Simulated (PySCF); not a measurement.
Caution: the restricted solution is unstable towards spin-unrestricted or complex orbitals, so a lower solution exists and this singlet may not be the ground state.  The multiplicity is imposed and other spin states were not computed.

## [Os(CO)] (charge 0, multiplicity 1)

These are TPSSh-D3(BJ)/def2-TZVP // PBE-D3(BJ)/def2-SVP (PySCF) values and carry that method's errors.

The HOMO is -6.18 eV, the dipole moment is 3.26 D and the LUMO is -4.97 eV. The HOMO–LUMO gap is 1.21 eV. The charge on the central atom (Mulliken) is 0.08 e. The mean C–O bond length of the carbonyls is 117.6 pm and the total energy is -203.9527 Ha. The cost is about 29 core-seconds (a rough figure).

Bond lengths (Å): Os1–C3 1.781, O2–C3 1.176. Bond angles (°): Os1–C3–O2 180.0.
Charge 0, spin multiplicity 1.
